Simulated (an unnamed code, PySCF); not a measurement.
Potential energy curve for CH, doublet. Each curve is given relative to its own lowest point near equilibrium.

```json
[
 {"R / Å": "0.89", "A": "140.7", "B": "119.4", "C": "125.0"},
 {"R / Å": "0.94", "A": "81.6", "B": "65.6", "C": "70.2"},
 {"R / Å": "1.02", "A": "26.1", "B": "17.3", "C": "20.1"},
 {"R / Å": "1.05", "A": "14.4", "B": "8.1", "C": "10.1"},
 {"R / Å": "1.09", "A": "4.7", "B": "1.4", "C": "2.5"},
 {"R / Å": "1.13", "A": "0.4", "B": "0.0", "C": "0.0"},
 {"R / Å": "1.16", "A": "0.0", "B": "1.7", "C": "0.9"},
 {"R / Å": "1.20", "A": "2.6", "B": "6.9", "C": "5.0"},
 {"R / Å": "1.25", "A": "9.8", "B": "17.2", "C": "13.7"},
 {"R / Å": "1.30", "A": "20.4", "B": "30.5", "C": "25.4"},
 {"R / Å": "1.40", "A": "48.1", "B": "62.7", "C": "54.2"},
 {"R / Å": "1.52", "A": "87.3", "B": "105.8", "C": "92.6"},
 {"R / Å": "1.70", "A": "149.5", "B": "169.7", "C": "148.6"},
 {"R / Å": "1.89", "A": "210.3", "B": "228.9", "C": "198.6"},
 {"R / Å": "2.00", "A": "238.5", "B": "257.8", "C": "222.1"},
 {"R / Å": "2.26", "A": "282.6", "B": "—", "C": "261.4"},
 {"R / Å": "2.48", "A": "302.6", "B": "—", "C": "279.9"},
 {"R / Å": "2.75", "A": "315.5", "B": "—", "C": "291.2"},
 {"R / Å": "3.04", "A": "322.3", "B": "—", "C": "296.3"},
 {"R / Å": "3.39", "A": "326.1", "B": "—", "C": "298.6"},
 {"R / Å": "3.96", "A": "328.5", "B": "—", "C": "299.6"},
 {"R / Å": "4.55", "A": "329.2", "B": "—", "C": "299.7"}
]
```

Energies in kJ/mol.

Question: Match the curves with the methods CASSCF(5,5)/def2-TZVP in the unnamed code; CCSD on ROHF/def2-TZVP, frozen core (unnamed code); PySCF with unrestricted B3LYP/LANL2DZ.

Answer: A is UKS-B3LYP/LANL2DZ; B is ROCCSD; C is CASSCF(5,5).

A dash means that the run gave no value there, or that the column was ended at a point which the program doubted or which failed a test of continuity chosen for this set; such a test can also cut sound points.

The T1 diagnostic of CCSD on the restricted reference of ROCCSD exceeds 0.045 at 1.89 to 2.26 Å. The unrestricted determinant behind UKS-B3LYP/LANL2DZ is spin-contaminated at 0.89 to 1.02, 1.89 to 4.55 Å (<S²> up to 1.8, against 0.75 for a pure doublet).
